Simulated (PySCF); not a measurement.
Gas-phase reaction: SiBr4 + H2 → SiHBr3 + HBr

Computed with PySCF (xtb for GFN2) and rigid-rotor harmonic-oscillator thermochemistry at 1 bar. Table values come from the NASA 1993 polynomials. † marks an energy on the PBE0/def2-TZVP geometry and frequencies; other levels use their own. MP2 freezes the core. 6-31G* has spherical d functions here. All species are closed-shell singlets. B3LYP is the form with VWN-RPA correlation. Br: all electrons, no relativistic terms. MP2 isn't extrapolated to the basis-set limit; its ΔH°(298 K) is 61.5 kJ in def2-SVP and 77.7 kJ in def2-TZVPP. The harmonic model lacks anharmonicity and excited electronic states, which grow with temperature; levels with a mode under 35 cm⁻¹ are left out. Soft modes under 120 cm⁻¹ make the harmonic entropy rough for SiBr4, SiHBr3. The table's entry may be an old estimate for SiBr4, SiHBr3 (not checked at source).

| level | ΔH°(298 K), kJ | minus table | ΔG°(600 K), kJ |
|---|---|---|---|
| table | 76.1 | - | 55.8 |
| B3LYP/def2-TZVP† | 53.9 | -22.2 | 32.3 |
| BLYP/def2-TZVP† | 54.1 | -22.0 | 32.6 |
| GFN2-xTB | -14.8 | -90.9 | -33.6 |
| HF/6-31G* | 39.5 | -36.6 | 17.1 |
| HF/def2-TZVP† | 40.4 | -35.7 | 18.9 |
| M06-2X/def2-TZVP† | 73.0 | -3.1 | 51.5 |
| MP2/def2-TZVPP† | 77.7 | 1.6 | 56.2 |
| PBE/def2-TZVP† | 65.1 | -11.0 | 43.6 |
| PBE0/def2-QZVP† | 60.2 | -15.9 | 38.7 |
| r2SCAN/def2-TZVP† | 71.8 | -4.3 | 50.3 |
| LDA/def2-TZVP† | 68.5 | -7.6 | 47.0 |
